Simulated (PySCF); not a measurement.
Gas-phase reaction: Ga(CH3)3.NH3 + 6 CH2 ⇌ Ga(CH3)3 + CN + 5 CH3

Energies from PySCF, thermal terms from the rigid-rotor harmonic-oscillator model, ideal gas at 1 bar. † marks an energy on the PBE0/def2-TZVP geometry and frequencies; other levels use their own. 6-31G* has spherical d functions here. Open shells (unrestricted): CH2 (multiplicity 3), CN (multiplicity 2), CH3 (multiplicity 2); the rest are closed-shell singlets. B3LYP is the form with VWN-RPA correlation. Ga: all electrons, no relativistic terms. Adducts (Ga(CH3)3.NH3) have no counterpoise correction, and HF, PBE, BLYP, B3LYP and PBE0 lack dispersion.

```json
[
 {"level": "B3LYP/6-31G*", "ΔH°(298 K), kJ": "?"},
 {"level": "B3LYP/def2-TZVP†", "ΔH°(298 K), kJ": "-1079"},
 {"level": "BLYP/def2-TZVP†", "ΔH°(298 K), kJ": "?"},
 {"level": "M06-2X/def2-TZVP†", "ΔH°(298 K), kJ": "-981"},
 {"level": "PBE/def2-SVP", "ΔH°(298 K), kJ": "-1066"},
 {"level": "PBE/def2-TZVP†", "ΔH°(298 K), kJ": "?"},
 {"level": "PBE0/def2-SVP†", "ΔH°(298 K), kJ": "-995"},
 {"level": "PBE0/def2-TZVP", "ΔH°(298 K), kJ": "-1017"},
 {"level": "LDA/def2-TZVP†", "ΔH°(298 K), kJ": "-1149"},
 {"level": "ωB97M-V/def2-TZVP†", "ΔH°(298 K), kJ": "-1038"},
 {"level": "ωB97X-V/def2-TZVP†", "ΔH°(298 K), kJ": "?"}
]
```

### Question
What belongs in the gaps?

### Answer

- B3LYP/6-31G*, ΔH°(298 K), kJ: -1099
- BLYP/def2-TZVP†, ΔH°(298 K), kJ: -1127
- PBE/def2-TZVP†, ΔH°(298 K), kJ: -1084
- ωB97X-V/def2-TZVP†, ΔH°(298 K), kJ: -1074
